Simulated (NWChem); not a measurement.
Molecule: C$_{2}$H$_{8}$BN; SMILES BN(C)C

```xyz
12

B      0.0000     1.5402     0.0000
H     -1.0463     2.1223     0.0003
H      1.0463     2.1224    -0.0002
N      0.0000     0.1472    -0.0001
C      1.2171    -0.6557    -0.0001
C     -1.2171    -0.6557     0.0001
H      1.2601    -1.3032     0.8873
H      1.2589    -1.3046    -0.8867
H      2.0909    -0.0021    -0.0016
H     -1.2600    -1.3034    -0.8873
H     -1.2589    -1.3045     0.8867
H     -2.0909    -0.0022     0.0013
```
Atoms are numbered in this order, from 1.

Computed with NWChem. Pople sets run with spherical d functions. STO-3G and 3-21G are far too small for this property and stand as cheap habits. Coordinates come from a B3LYP/6-31G* (spherical d) optimisation. Field at 589 nm.

```csv
level,isotropic polarisability (bohr³),anisotropy (bohr³)
B3LYP/STO-3G,?,?
B3LYP/6-31G*,43.3,20.2
B3LYP/def2-SVP,45.8,20.0
B3LYP/def2-SVPD,52.9,18.6
```

Problem. Fill in the missing entries.

Solution. 
- B3LYP/STO-3G, isotropic polarisability (bohr³): 22.7
- B3LYP/STO-3G, anisotropy (bohr³): 14.4
